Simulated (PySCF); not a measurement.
Gas-phase reaction: TeF6 + 2 H → TeF4 + 2 HF

Energies from PySCF (xtb for GFN2), thermal terms from the rigid-rotor harmonic-oscillator model, ideal gas at 1 bar. † marks an energy on the PBE0/def2-TZVP geometry and frequencies; other levels use their own. CCSD(T) freezes the core. Open shells (unrestricted): H (multiplicity 2); the rest are closed-shell singlets. GFN2 has no spin-polarisation term. Te: scalar-relativistic def2 core potential, no spin-orbit coupling. CCSD(T) isn't extrapolated to the basis-set limit. The harmonic model lacks anharmonicity and excited electronic states, which grow with temperature; levels with a mode under 35 cm⁻¹ are left out. Warning, point group unlike the PBE0 one: TeF4 (GFN2-xTB).

ΔH° and ΔS° at 298 K: BLYP/def2-TZVP† -580 kJ, 109 J/K; CCSD(T)/def2-SVP† -552 kJ, 109 J/K; GFN2-xTB -509 kJ, 64 J/K.

**Question.** With the heat capacities included, give log10 K (1 bar) at 600, 1400, 1600, 1800, 2500 K from BLYP/def2-TZVP†, CCSD(T)/def2-SVP†, GFN2-xTB.

**Answer.** 
| T (K) | BLYP/def2-TZVP† | CCSD(T)/def2-SVP† | GFN2-xTB |
|---|---|---|---|
| 600 | 56.0 | 53.5 | 47.3 |
| 1400 | 26.4 | 25.3 | 21.1 |
| 1600 | 23.5 | 22.6 | 18.6 |
| 1800 | 21.3 | 20.5 | 16.6 |
| 2500 | 16.2 | 15.6 | 12.1 |
